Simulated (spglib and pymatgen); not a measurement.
Cs$_{3}$Bi$_{2}$ in C2/c

```cif
data_Bi8Cs12
_chemical_formula_sum 'Cs12 Bi8'
_space_group_name_H-M_alt 'C2/c'
_space_group_IT_number 15
_space_group_name_Hall '-C 2yc'
_cell_length_a 10.12226
_cell_length_b 10.52382
_cell_length_c 10.32688
_cell_angle_alpha 90.000
_cell_angle_beta 104.632
_cell_angle_gamma 90.000
loop_
_atom_site_label
_atom_site_type_symbol
_atom_site_symmetry_multiplicity
_atom_site_Wyckoff_symbol
_atom_site_fract_x
_atom_site_fract_y
_atom_site_fract_z
_atom_site_occupancy
Cs1 Cs 4 e 0.00000 0.15834 0.75000 1
Cs2 Cs 8 f 0.29000 0.04861 0.51687 1
Bi1 Bi 8 f 0.09654 0.21476 0.16325 1
```

Q: Decompose the zone-centre vibrations into irreducible representations and say which are IR or Raman active.

A: Point group 2/m, 10 atoms in the primitive cell, 30 modes. Γ = 7Ag + 8Bg + 7Au + 8Bu. Acoustic: Au + 2Bu. IR active: 6Au + 6Bu. Raman active: 7Ag + 8Bg. Silent: none. (Labels as in phonopy's character tables, standard setting.)

Coordinates from mp-574498 of the Materials Project (computed, not measured). By spglib and pymatgen, symprec 0.01 Å.
